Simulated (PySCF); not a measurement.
Gas-phase reaction: 4 AlH + 3 C2H6 + N2 ⇌ 4 AlCH3 + 2 CH3NH2

Energies from PySCF (xtb for GFN2), thermal terms from the rigid-rotor harmonic-oscillator model, ideal gas at 1 bar. † marks an energy on the PBE0/def2-TZVP geometry and frequencies; other levels use their own. MP2 freezes the core. 6-31G* has spherical d functions here. All species are closed-shell singlets. B3LYP is the form with VWN-RPA correlation. AlCH3: computed as isolated molecules; such fragments, hydroxides, amides, oligomers or adducts are transient or little studied in the gas. MP2 isn't extrapolated to the basis-set limit; its ΔH°(298 K) is -0.9 kJ in def2-SVP and -67.4 kJ in def2-TZVPP. The harmonic model lacks anharmonicity and excited electronic states, which grow with temperature; levels with a mode under 35 cm⁻¹ are left out. Internal rotation in C2H6, CH3NH2 is treated as a harmonic vibration of one conformer, which makes the entropy rough.

```csv
level,"ΔE electronic, kJ","ΔH°(298 K), kJ","ΔS°(298 K), J/K","ΔG°(2000 K), kJ"
B3LYP/def2-TZVP†,-85,-48,-184,309
GFN2-xTB,-53,-30,-176,306
HF/6-31G*,45,87,-193,468
HF/def2-TZVP†,13,49,-184,406
MP2/def2-SVP†,-38,-1,-184,356
MP2/def2-TZVPP†,-104,-67,-184,289
PBE/def2-SVP,-118,-83,-182,270
PBE0/def2-QZVP†,-155,-118,-184,239
r2SCAN/def2-TZVP†,-142,-105,-184,251
LDA/def2-TZVP†,-237,-200,-184,157
ωB97X-V/def2-TZVP†,-98,-61,-184,295
```
ΔH° is lowest at LDA/def2-TZVP† and highest at HF/6-31G*. No reference value is set beside these.
